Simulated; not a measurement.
# 1T-PbS2 monolayer in a perpendicular field

What dipole does a perpendicular field induce in the 1T-PbS2 monolayer, and does the gap follow? A positive field points along +c.

Calculated with an electronic-structure code; plane-wave DFT, PBE-D3(BJ), built-in PAW.

This is a report of a sequence of runs, with most program output left out.

## (1) Starting point

The cell holds 3 atoms: 2 S and 1 Pb. Its edges and angles: a = 3.416 Å, b = 3.416 Å, c = 36.378 Å, α = 90.0°, β = 90.0°, γ = 120.0°. Vacuum lies along c.

Structure file:

```cif
data_structure
_symmetry_space_group_name_H-M 'P 1'
_symmetry_Int_Tables_number 1
_cell_length_a 3.4163
_cell_length_b 3.4163
_cell_length_c 36.3781
_cell_angle_alpha 90.000
_cell_angle_beta 90.000
_cell_angle_gamma 120.000
_cell_volume 367.70
loop_
_atom_site_label
_atom_site_type_symbol
_atom_site_fract_x
_atom_site_fract_y
_atom_site_fract_z
_atom_site_occupancy
S1 S 0.66667 0.33333 0.46319 1
Pb2 Pb 0.00000 0.00000 0.50000 1
S3 S 0.33333 0.66667 0.53681 1
```

## (2) Relaxing the slab

The starting cell is a guess, so the in-plane lattice and the atoms are relaxed first, with the slab cut off from its images along the normal.

The input, input.yaml:

```yaml
crystal:
  lattice:
    - [3.416342, 0.0, 0.0]
    - [-1.708171, 2.95863896, 0.0]
    - [0.0, 0.0, 36.3780528596]
  atoms:
    - { symbol: S, position: [0.6666666667, 0.3333333333, 0.4631913661] }
    - { symbol: Pb, position: [0.0, 0.0, 0.5] }
    - { symbol: S, position: [0.3333333333, 0.6666666667, 0.5368086339] }
  periodic: [true, true, false]
kpoints:
  mp_grid: { grid: [12, 12, 1] }
hamiltonian:
  xc: pbe
  dispersion: d3bj
scf:
  occupations: { method: fermi_dirac, width: 0.05 }
  convergence: { dr2_threshold: 1.0e-09 }
relax:
  f_tol: 0.004
  max_steps: 90
  cell: {}
output:
  write_potential: true
  write_density: true
  volumetric_format: npy
```

Launch:

```
$ dft run input.yaml --threads 2 --pin off --max-ram 3072MiB --backend cpu --events-out ev --progress --plain --runs-dir out
```

Wall time 30 s (2 threads of Intel Xeon Platinum 8488C (Sapphire Rapids), shared host); peak memory 0.73 GiB.

Step by step:

| step | energy less that of the first step (eV) | largest force component (eV/Å) | volume (Å³) |
| --- | --- | --- | --- |
| 1 | 0.0000 | 5.6540 | 367.70 |
| 2 | -1.7614 | 1.8379 | 377.58 |
| 3 | -2.3929 | 0.7460 | 413.81 |
| 4 | -2.5721 | 0.2158 | 443.25 |
| 5 | -2.5893 | 0.0403 | 454.29 |
| 6 | -2.5898 | 0.0002 | 456.46 |
| 7* | -2.5932 | 0.0001 | 456.46 |
| 8 | -2.5932 | 0.0018 | 457.41 |
| 9* | -2.5932 | 0.0018 | 457.41 |

Relaxation steps marked * repeat the geometry before them on a plane-wave basis chosen anew for their cell, so energy and pressure can jump there.

Forces are held to the 12 operations that the run works with; a distortion that breaks them can't arise in this run.

| cell as run | before | after | change |
| --- | --- | --- | --- |
| a (Å) | 3.416 | 3.810 | +11.5 % |
| b (Å) | 3.416 | 3.810 | +11.5 % |

The atoms that moved most (Å, along periodic axes as changes of fractional coordinates times the final cell, across vacuum about the mean position):

| atom | dx | dy | dz | length |
| --- | --- | --- | --- | --- |
| S3 | 0.000 | 0.000 | 0.213 | 0.213 |
| S1 | 0.000 | 0.000 | -0.213 | 0.213 |

The relaxed structure:

```xyz
3
Lattice="3.8104 0.0000 0.0000 -1.9052 3.2999 0.0000 0.0000 0.0000 36.3781" Properties=species:S:1:pos:R:3
S     1.9052    1.1000   16.6366
Pb    0.0000    0.0000   18.1890
S     0.0000    2.1999   19.7414
```

The lattice constant a goes from 3.416 to 3.810 Å.

## (3) Atoms held, field 0

A sawtooth potential applies the field, turning back in the middle of the vacuum. With the dipole correction the typed value is the field outside the slab. The induced dipole is small, so the SCF threshold is tight.

The cell differs from the one that the last finished run ended in (c 36.378 → 21.105 Å).

The input, input.yaml:

```yaml
crystal:
  lattice:
    - [3.8103664694, 0.0, 0.0]
    - [-1.9051832347, 3.2998741602, 0.0]
    - [0.0, 0.0, 21.1048373139]
  atoms:
    - { symbol: S, position: [0.6666666667, 0.3333333333, 0.4264425196] }
    - { symbol: Pb, position: [0.0, 0.0, 0.5] }
    - { symbol: S, position: [0.3333333333, 0.6666666667, 0.5735574804] }
kpoints:
  mp_grid: { grid: [18, 18, 1] }
  band_path:
    path: [[0, 0, 0], [0.5, 0, 0], [0.33333333, 0.33333333, 0], [0, 0, 0]]
    npoints: 16
hamiltonian:
  xc: pbe
  dispersion: d3bj
scf:
  occupations: { method: fermi_dirac, width: 0.02585 }
  convergence: { dr2_threshold: 1.0e-10 }
efield:
  axis: 3
  dipole_correction: true
  ramp_position: 0.97
  ramp_width: 0.06
  amplitude: 0
output:
  dos: { projected: true, e_range: [-6, 5] }
  write_potential: true
  write_density: true
  volumetric_format: npy
  elf: true
```

The job ended after 10 s (2 threads; peak memory 0.56 GiB; 20 s of CPU time).

Numbers from this step:

```
dipole along the normal            : 2.73e-7 e·Å
gap along the path                 : 0.7090 eV
smallest direct gap along the path : 0.8989 eV
ionisation energy, upper face      : 6.711 eV
electron affinity, upper face      : 6.002 eV
gap, the smaller of path and mesh  : 0.7090 eV
```

Running mean over a fixed 2.8 Å (it still follows the layers) of the planar mean; the ramp of the sawtooth is left out. Table of electron's electrostatic potential energy less the Fermi level by z:

| z (Å) | electron's electrostatic potential energy less the Fermi level (eV) |
| --- | --- |
| 3.0 | 6.34 |
| 3.5 | 6.34 |
| 4.0 | 6.34 |
| 4.5 | 6.34 |
| 5.0 | 6.34 |
| 5.5 | 6.33 |
| 6.0 | 6.31 |
| 6.5 | 6.20 |
| 7.0 | 5.69 |
| 7.5 | 4.24 |
| 8.0 | 2.38 |
| 8.5 | 0.475 |
| 9.0 | -2.00 |
| 9.5 | -4.49 |
| 10.0 | -5.86 |
| 10.5 | -6.02 |
| 11.0 | -5.94 |
| 11.5 | -4.91 |
| 12.0 | -2.54 |
| 12.5 | -0.00321 |
| 13.0 | 1.99 |
| 13.5 | 3.86 |
| 14.0 | 5.45 |
| 14.5 | 6.15 |
| 15.0 | 6.30 |
| 15.5 | 6.33 |
| 16.0 | 6.33 |
| 16.5 | 6.34 |
| 17.0 | 6.34 |
| 17.5 | 6.34 |
| 18.0 | 6.34 |

The density of states has structure finer than the step of the table below, so its rows give means over 0.2 eV, whole bins alone (the curve runs from -6 to 2.33 eV). Peaks (eV: height): -2.28: 4.91, -1.20: 4.63, -0.95: 7.62, -0.84: 6.50, -0.68: 8.85, -0.38: 3.77, 1.14: 9.00.

Table of density of states by energy, zero at the Fermi level of the run, which the smearing sets inside the gap; means over each step:

| energy (eV) | density of states (states/eV a cell) |
| --- | --- |
| -4.4 | 0 |
| -4.2 | 0.736 |
| -4.0 | 1.53 |
| -3.8 | 1.94 |
| -3.6 | 1.60 |
| -3.4 | 1.42 |
| -3.2 | 1.50 |
| -3.0 | 1.77 |
| -2.8 | 2.00 |
| -2.6 | 2.34 |
| -2.4 | 3.67 |
| -2.2 | 3.19 |
| -2.0 | 1.94 |
| -1.8 | 1.52 |
| -1.6 | 1.33 |
| -1.4 | 1.41 |
| -1.2 | 3.36 |
| -1.0 | 5.21 |
| -0.8 | 5.01 |
| -0.6 | 5.52 |
| -0.4 | 1.99 |
| -0.2 | 0 |
| 0.0 | 0 |
| 0.2 | 0 |
| 0.4 | 0.608 |
| 0.6 | 0.990 |
| 0.8 | 1.28 |
| 1.0 | 2.28 |
| 1.2 | 3.71 |
| 1.4 | 1.30 |
| 1.6 | 0 |

Projected DOS per atom over height of the atomic layer and energy from the Fermi level. Layers: S Pb S from below.

Values in states/eV, 22 rows by 3 columns, each cell a mean:
```
0.00 0.00 0.00
0.00 0.00 0.00
0.46 0.36 0.46
0.95 0.72 0.95
0.37 0.29 0.37
0.08 0.06 0.08
0.00 0.00 0.00
1.79 0.05 1.79
2.77 0.13 2.77
1.22 0.14 1.22
0.58 0.20 0.58
0.83 0.34 0.83
1.42 0.69 1.42
0.77 0.49 0.77
0.57 0.41 0.57
0.55 0.46 0.55
0.57 0.54 0.57
0.12 0.13 0.12
0.00 0.00 0.00
0.00 0.00 0.00
0.00 0.00 0.00
0.00 0.00 0.00
```
Columns: height of the atomic layer (Å) from 9 to 12.1; rows upwards: energy from the Fermi level (eV) from -5.96 to 2.32.

Electronic bands along the path, in eV, zero at the Fermi level of the run, which the smearing sets inside the gap:

| point | band 10 | band 11 | band 12 | band 13 | band 14 | band 15 | band 16 | band 17 |
| --- | --- | --- | --- | --- | --- | --- | --- | --- |
| Γ | -0.92 | -0.92 | -0.39 | -0.39 | 0.85 | 3.30 | 5.06 | 5.06 |
| halfway | -1.88 | -1.75 | -0.98 | -0.44 | 1.16 | 4.22 | 5.57 | 5.81 |
| M | -2.35 | -2.29 | -0.80 | -0.56 | 0.34 | 4.16 | 5.75 | 5.96 |
| halfway | -3.01 | -2.51 | -0.97 | -0.79 | 0.90 | 4.96 | 5.52 | 6.06 |
| K | -3.48 | -3.15 | -0.95 | -0.95 | 1.15 | 5.36 | 5.36 | 6.74 |
| halfway | -2.73 | -1.58 | -1.04 | -0.71 | 1.33 | 5.01 | 5.08 | 5.73 |
| Γ | -0.92 | -0.92 | -0.39 | -0.39 | 0.85 | 3.30 | 5.06 | 5.06 |

Valence density in the ca plane at fractional y = 0.000, with atoms of Pb within 0.2 Å of it. It is the smooth field of the valence electrons, not physical close to the nuclei.

Ten steps, logarithmic in the rise over the least value, from '0' (0.00 × 1e0 e/Å³) to '9' (9.30 × 1e0 e/Å³), each cell a mean:
```
00000000000000000000135898642100000000000000
00000000000000000001124676532100000000000000
00000000000000000011222343322110000000000000
00000000000000000012222222222221000000000000
00000000000000000122332111223321000000000000
00000000000000000112322211223221000000000000
00000000000000000012222222222211000000000000
00000000000000000001123455422110000000000000
00000000000000000000125788632100000000000000
00000000000000000000136899742000000000000000
```
Columns run along c (16.0 Å, from fractional 0.08 to 0.84 of the cell), rows up along a (3.8 Å). Atoms in or near the plane, at fractional coordinates: Pb at (0.50, 0.00).

ELF in the ca plane at fractional y = 0.000, with atoms of Pb within 0.2 Å of it. It is the smooth field of the valence electrons, not physical close to the nuclei.

Ten even steps from '0' (0.00) to '9' (0.76), each cell a mean:
```
00000000000000000000134100342100000000000000
00000000000000000011234433432210000000000000
00000000000000001245543343345553200000000000
00000000000000013689875322468987420000000000
00000000000000024799986211489998631000000000
00000000000000024799986212479998531000000000
00000000000000012467764333357775310000000000
00000000000000000123333444333331100000000000
00000000000000000000134312432100000000000000
00000000000000000000134100342000000000000000
```
Columns run along c (16.0 Å, from fractional 0.08 to 0.84 of the cell), rows up along a (3.8 Å). Atoms in or near the plane, at fractional coordinates: Pb at (0.50, 0.00).

Electrostatic potential energy in the ca plane at fractional y = 0.000, with atoms of Pb within 0.2 Å of it. With pseudopotentials it is smooth inside the atoms' cores, unlike the true potential.

Ten even steps from '0' (-36 eV) to '9' (4 eV), each cell a mean:
```
99999999999999999999861010048999999999999999
99999999999999999999984000278999999999999999
99999999999999999999987645788999999999999999
99999999999999999999888888888899999999999999
99999999999999999998888999988899999999999999
99999999999999999998888888888899999999999999
99999999999999999999888777888999999999999999
99999999999999999999986311578999999999999999
99999999999999999999872000058999999999999999
99999999999999999999861031048999999999999999
```
Columns run along c (16.0 Å, from fractional 0.08 to 0.84 of the cell; values clipped at the 3rd and 97th percentile), rows up along a (3.8 Å). Atoms in or near the plane, at fractional coordinates: Pb at (0.50, 0.00).

The gap is 0.71 eV, with the valence edge 6.71 eV and the conduction edge 6.00 eV under the upper vacuum level. Spin-orbit coupling, left out in this run, matters for the bands of elements this heavy.

## (4) Single point, field 0.1 V/Å

input.yaml, as its differences from that of step 3:

```diff
@@ -25,5 +25,4 @@
   ramp_width: 0.06
-  amplitude: 0
+  amplitude: 0.1
 output:
-  dos: { projected: true, e_range: [-6, 5] }
   write_potential: true
@@ -31,2 +30 @@
   volumetric_format: npy
-  elf: true
```

Elapsed: 10 s, on 2 threads; peak memory 0.56 GiB; 20 s of CPU time.

The dipole is 0.0344 e·Å, and the gap 0.709 eV.

## (5) Single point, field -0.1 V/Å

input.yaml, as its differences from that of step 4:

```diff
@@ -25,3 +25,3 @@
   ramp_width: 0.06
-  amplitude: 0.1
+  amplitude: -0.1
 output:
```

Run time: 10 s. Hardware: 2 threads; peak memory 0.56 GiB; 20 s of CPU time.

The dipole is -0.0344 e·Å, and the gap 0.709 eV.

## (6) Response, atoms held

This step: plane-wave DFT, PBE-D3(BJ), built-in PAW; response to a field along the normal, atoms held.

The dipoles give the slope, and the difference of two potentials shows where the field is screened.

This step gave:

- equivalent conductor thickness p/(ε₀AE): 4.956 Å
- distance between the outer atoms: 3.105 Å

The dipole of the cell by applied field:

| applied field (V/Å) | dipole of the cell (e·Å) |
| --- | --- |
| -0.1000 | -0.0344 |
| 0.0000 | 2.7e-7 |
| 0.1000 | 0.0344 |

Local field over the applied field, running mean. From the potentials at -0.1 and 0.1 V/Å; running mean over 2.5 Å. Local field over applied field against z:

| z (Å) | local field over applied field |
| --- | --- |
| 4.10 | 1.000 |
| 4.54 | 0.999 |
| 4.98 | 0.998 |
| 5.42 | 0.993 |
| 5.86 | 0.982 |
| 6.30 | 0.955 |
| 6.74 | 0.897 |
| 7.18 | 0.793 |
| 7.62 | 0.652 |
| 8.06 | 0.496 |
| 8.50 | 0.338 |
| 8.94 | 0.203 |
| 9.38 | 0.111 |
| 9.82 | 0.0649 |
| 10.26 | 0.0427 |
| 10.85 | 0.0427 |
| 11.29 | 0.0649 |
| 11.72 | 0.111 |
| 12.16 | 0.203 |
| 12.60 | 0.338 |
| 13.04 | 0.496 |
| 13.48 | 0.652 |
| 13.92 | 0.793 |
| 14.36 | 0.897 |
| 14.80 | 0.955 |
| 15.24 | 0.982 |
| 15.68 | 0.993 |
| 16.12 | 0.998 |
| 16.56 | 0.999 |
| 17.00 | 1.000 |

Electrons, planar mean, per unit field. Table of induced electron density by z:

| z (Å) | induced electron density (e/Å³ per V/Å) |
| --- | --- |
| 4.10 | 9.9e-7 |
| 4.40 | 2.1e-6 |
| 4.84 | 6.4e-6 |
| 5.13 | 1.3e-5 |
| 5.57 | 3.9e-5 |
| 5.86 | 7.7e-5 |
| 6.16 | 1.5e-4 |
| 6.60 | 3.9e-4 |
| 6.89 | 7.0e-4 |
| 7.18 | 0.00122 |
| 7.62 | 0.00248 |
| 7.91 | 0.00335 |
| 8.35 | 0.00314 |
| 8.65 | 0.00189 |
| 8.94 | 0.00109 |
| 9.38 | 7.9e-4 |
| 9.67 | -8.5e-5 |
| 9.97 | -6.7e-4 |
| 10.41 | -2.2e-4 |
| 10.70 | 2.2e-4 |
| 11.14 | 6.7e-4 |
| 11.43 | 8.4e-5 |
| 11.72 | -7.9e-4 |
| 12.16 | -0.00109 |
| 12.46 | -0.00189 |
| 12.75 | -0.00314 |
| 13.19 | -0.00335 |
| 13.48 | -0.00248 |
| 13.92 | -0.00122 |
| 14.22 | -7.0e-4 |
| 14.51 | -3.9e-4 |
| 14.95 | -1.5e-4 |
| 15.24 | -7.7e-5 |
| 15.54 | -3.9e-5 |
| 15.98 | -1.3e-5 |
| 16.27 | -6.4e-6 |
| 16.71 | -2.1e-6 |
| 17.00 | -9.9e-7 |

The smaller of the gaps on the path and on the k-mesh, counted as 0 under 0.03 eV. The gap stays at 0.709 eV for applied field from -0.1 to 0.1 V/Å.

By hand: between -0.1 and 0.1 V/Å the dipole changes by 0.06887 e·Å, a slope of 0.3444 e·Å²/V. A perfect conductor of thickness t has p = ε₀AEt, so t = 180.95 × 0.3444 / 12.574 = 4.96 Å (e/ε₀ = 180.95 V·Å, A in Å²).

The induced dipole is that of a conductor 4.96 Å thick.

## (7) What came out

| Item | Value |
| --- | --- |
| gap without field | 0.709 eV |
| ionisation energy, upper face | 6.71 eV |
| electron affinity, upper face | 6.00 eV |
| equivalent conductor thickness, atoms held | 4.96 Å |

In words: The induced dipole equals that of a perfect conductor 4.96 Å thick, while the outer atoms lie 3.10 Å apart; an out-of-plane ε follows only once a thickness t is chosen, by 1 − 1/ε = 4.96 Å / t. The gap stays within 0.01 eV of 0.71 eV over the fields run, up to 0.1 V/Å in size. Semilocal functionals give gaps that are too small, and excitons are not included. Spin-orbit coupling is left out, which matters for the bands of elements this heavy.

[Logs are printed without paths, hosts, clocks, repeated set-up lines and the standing remarks that a program may print on its own settings, such as how far it seeks lower states.]

[Hosts, paths, dates, database ids (printed as entryN), source tags and the programs' standing remarks are cut or masked in the printed files.]

[Maps of the electrostatic potential energy from the program leave out the sawtooth potential of an applied field or a dipole correction, so their vacuum need not be flat; planar profiles and work functions include it.]

[The density of states shown here was stored with 400 of the rows of the run's finer table, so its peaks can read low, often by over a quarter, or be missed, and its means over a window can be off by a tenth or more.]
